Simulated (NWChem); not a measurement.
# CH3NOSn; SMILES O=C=[N][SnH3]

Program: NWChem. Coordinates come from a PBE-D3(BJ)/def2-SVP optimisation. def2 effective core potentials on Sn; no spin-orbit coupling. Level M06-2X/def2-SVP: energy and gradient on several grids; changes count from the extra-fine grid, which is no exact limit either.

```
grid     size of the energy change (μHa)  largest change of a gradient component (μHa/bohr)  time, medium = 1 (rough)
-------  -------------------------------  -------------------------------------------------  ------------------------
xcoarse                            20000                                               9000                   about 1
coarse                               900                                                800                   about 1
medium                                10                                                100                   about 1
fine                                < 10                                                 80                   about 1
xfine                               < 10                                               < 30                         2
```
